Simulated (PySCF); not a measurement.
Gas-phase reaction: WO2F2 + 3 WF6 + 4 OH ⇌ 2 O + 4 WF5OH

Computed with PySCF and rigid-rotor harmonic-oscillator thermochemistry at 1 bar. † marks an energy on the PBE0/def2-TZVP geometry and frequencies; other levels use their own. CCSD(T) freezes the core. Open shells (unrestricted): OH (multiplicity 2, electronic degeneracy 4), O (multiplicity 3, electronic degeneracy 9); the rest are closed-shell singlets. Spin-orbit splitting is ignored; it lowers the true energy and changes the entropy of OH, O. B3LYP is the form with VWN-RPA correlation. W: scalar-relativistic def2 core potential, no spin-orbit coupling. WO2F2, WF5OH: computed as isolated molecules; such fragments, hydroxides, amides, oligomers or adducts are transient or little studied in the gas. CCSD(T) isn't extrapolated to the basis-set limit. The harmonic model lacks anharmonicity and excited electronic states, which grow with temperature; levels with a mode under 35 cm⁻¹ are left out. Soft modes under 120 cm⁻¹ make the harmonic entropy rough for WF5OH. Warning, large T1 diagnostic: WF5OH, WF6, WO2F2 (CCSD(T)/def2-SVP†).

ΔH° and ΔS° at 298 K: B3LYP/def2-TZVP† -210 kJ, -205 J/K; CCSD(T)/def2-SVP† -274 kJ, -205 J/K; PBE/def2-SVP -281 kJ, -178 J/K.

Q: With the heat capacities included, give log10 K (1 bar) at 600, 1200, 1400, 2000, 2500 K from B3LYP/def2-TZVP†, CCSD(T)/def2-SVP†, PBE/def2-SVP.

A: 
```
T (K)  B3LYP/def2-TZVP†  CCSD(T)/def2-SVP†  PBE/def2-SVP
-----  ----------------  -----------------  ------------
600                 7.8               13.4          15.5
1200               -0.5                2.3           4.0
1400               -1.6                0.8           2.5
2000               -3.3               -1.7          -0.1
2500               -4.0               -2.7          -1.2
```
